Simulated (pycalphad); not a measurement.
# Phase fractions of Mg-1.562Cu-4.302Zn (wt.%)

Computed with pycalphad from the COST 507 light-alloy database (1999), at 1 atm. The data set is of 1999 and partly superseded. Phase fractions are per mole of atoms. Diffusion is slow at the low end, where real alloys seldom reach equilibrium.

| T (K) | liquid | hcp | LAVES_C15 | LAVES_C36 |
|---|---|---|---|---|
| 910 | 1.000 | - | - | - |
| 870 | 0.312 | 0.688 | - | - |
| 830 | 0.160 | 0.840 | - | - |
| 790 | 0.103 | 0.897 | - | - |
| 750 | 0.075 | 0.925 | - | - |
| 710 | - | 0.980 | 0.020 | - |
| 670 | - | 0.979 | 0.021 | - |
| 630 | - | 0.978 | 0.022 | - |
| 590 | - | 0.977 | 0.023 | - |
| 550 | - | 0.975 | 0.025 | - |
| 510 | - | 0.974 | 0.026 | - |
| 470 | - | 0.973 | 0.027 | - |
| 430 | - | 0.972 | 0.028 | - |
| 390 | - | 0.970 | 0.021 | 0.009 |
| 350 | - | 0.968 | 0.016 | 0.016 |

Database names, with the compositions (at.%) that they take in these runs: LAVES_C15: Zn 37-45 Mg 33 Cu 22-30; LAVES_C36: Zn 50 Mg 33 Cu 17.
